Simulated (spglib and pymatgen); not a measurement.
This cell was written in a non-standard basis with a shifted origin.

```cif
data_Cu4Sb4Sr2
_chemical_formula_sum 'Cu4 Sb4 Sr2'
_space_group_name_H-M_alt 'P 1'
_space_group_IT_number 1
_cell_length_a 10.75939
_cell_length_b 4.56626
_cell_length_c 11.68825
_cell_angle_alpha 90.000
_cell_angle_beta 157.004
_cell_angle_gamma 90.000
loop_
_space_group_symop_operation_xyz
  'x, y, z'
loop_
_atom_site_label
_atom_site_type_symbol
_atom_site_fract_x
_atom_site_fract_y
_atom_site_fract_z
_atom_site_occupancy
Cu1 Cu 0.70236 0.04830 0.77451 1
Cu2 Cu 0.06945 0.54830 0.77451 1
Cu3 Cu 0.56945 0.04830 0.27451 1
Cu4 Cu 0.93654 0.54830 0.27451 1
Sb1 Sb 0.56945 0.54830 0.77451 1
Sb2 Sb 0.69798 0.54830 0.27451 1
Sb3 Sb 0.94092 0.04830 0.77451 1
Sb4 Sb 0.06945 0.04830 0.27451 1
Sr1 Sr 0.33284 0.54830 0.27451 1
Sr2 Sr 0.30606 0.04830 0.77451 1
```

Problem. Find the space group, the conventional cell and the occupied Wyckoff positions.

Solution. Tetragonal, point group 4/mmm, Pearson symbol tP10; the primitive cell holds 10 atoms. Sites, in one of the equivalent choices of origin:

Space group P4/nmm, origin choice 1 (No. 129); a = 4.566 Å, b = 4.566 Å, c = 10.759 Å, α = 90.00°, β = 90.00°, γ = 90.00°

| atom | site | symmetry | x | y | z |
|---|---|---|---|---|---|
| Sr | 2c | 4mm | 0.5000 | 0.0000 | 0.2366 |
| Cu | 2c | 4mm | 0.0000 | 0.5000 | 0.3671 |
| Cu | 2a | -4m2 | 0.0000 | 0.0000 | 0.0000 |
| Sb | 2c | 4mm | 0.0000 | 0.5000 | 0.1285 |
| Sb | 2b | -4m2 | 0.5000 | 0.5000 | 0.5000 |

The structure is the DFT-relaxed one (GGA, GGA+U or r2SCAN) of Materials Project entry mp-505515. By spglib and pymatgen, symprec 0.01 Å.
